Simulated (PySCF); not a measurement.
Gas-phase reaction: 2 InHCl2 = InH2Cl + InCl3

Method: PySCF energies plus ideal-gas RRHO corrections (1 bar). † marks an energy on the PBE0/def2-TZVP geometry and frequencies. CCSD(T) freezes the core. All species are closed-shell singlets. In: scalar-relativistic def2 core potential, no spin-orbit coupling. InHCl2, InH2Cl: computed as isolated molecules; such fragments, hydroxides, amides, oligomers or adducts are transient or little studied in the gas. CCSD(T) isn't extrapolated to the basis-set limit; its ΔH°(298 K) is 14.2 kJ in def2-SVP and 17.6 kJ in def2-TZVPP. The harmonic model lacks anharmonicity and excited electronic states, which grow with temperature; levels with a mode under 35 cm⁻¹ are left out. Soft modes under 120 cm⁻¹ make the harmonic entropy rough for InHCl2, InCl3.

```tsv
level	ΔE electronic, kJ	ΔH°(298 K), kJ	ΔS°(298 K), J/K	ΔG°(800 K), kJ
BLYP/def2-TZVP†	20	20	-10	28
CCSD(T)/def2-TZVPP†	18	18	-10	26
HF/def2-TZVP†	18	18	-10	26
PBE0/def2-SVP†	20	20	-10	27
r2SCAN/def2-TZVP†	20	20	-10	28
ωB97X-V/def2-TZVP†	19	19	-10	27
```
ΔH° is lowest at CCSD(T)/def2-TZVPP† and highest at r2SCAN/def2-TZVP†. No reference value is set beside these.
